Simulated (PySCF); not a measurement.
Gas-phase reaction: Ge2O2 + 3 F2 → 2 GeF3 + O2

Computed with PySCF and rigid-rotor harmonic-oscillator thermochemistry at 1 bar. † marks an energy on the PBE0/def2-TZVP geometry and frequencies; other levels use their own. MP2 freezes the core. 6-31G* has spherical d functions here. Open shells (unrestricted): GeF3 (multiplicity 2), O2 (multiplicity 3); the rest are closed-shell singlets. B3LYP is the form with VWN-RPA correlation. Ge: all electrons, no relativistic terms. Ge2O2, GeF3: computed as isolated molecules; such fragments, hydroxides, amides, oligomers or adducts are transient or little studied in the gas. MP2 isn't extrapolated to the basis-set limit; its ΔH°(298 K) is -1320.4 kJ in def2-SVP and -1300.1 kJ in def2-TZVPP. The harmonic model lacks anharmonicity and excited electronic states, which grow with temperature; levels with a mode under 35 cm⁻¹ are left out.

ΔH° and ΔS° at 298 K: B3LYP/def2-TZVP† -1233 kJ, -99 J/K; BLYP/def2-TZVP† -1168 kJ, -99 J/K; HF/6-31G* -1488 kJ, -101 J/K; MP2/def2-TZVPP† -1300 kJ, -99 J/K; PBE0/def2-QZVP† -1276 kJ, -99 J/K; PBE0/def2-TZVP -1263 kJ, -99 J/K.

**Question.** With the heat capacities included, give log10 K (1 bar) at 800, 1600, 1800, 2000, 2500 K from B3LYP/def2-TZVP†, BLYP/def2-TZVP†, HF/6-31G*, MP2/def2-TZVPP†, PBE0/def2-QZVP†, PBE0/def2-TZVP.

**Answer.** 
| T (K) | B3LYP/def2-TZVP† | BLYP/def2-TZVP† | HF/6-31G* | MP2/def2-TZVPP† | PBE0/def2-QZVP† | PBE0/def2-TZVP |
|---|---|---|---|---|---|---|
| 800 | 75.5 | 71.2 | 92.0 | 79.9 | 78.3 | 77.4 |
| 1600 | 35.4 | 33.3 | 43.6 | 37.6 | 36.8 | 36.4 |
| 1800 | 31.0 | 29.1 | 38.2 | 32.9 | 32.2 | 31.9 |
| 2000 | 27.4 | 25.7 | 34.0 | 29.2 | 28.5 | 28.2 |
| 2500 | 21.1 | 19.7 | 26.3 | 22.5 | 22.0 | 21.7 |
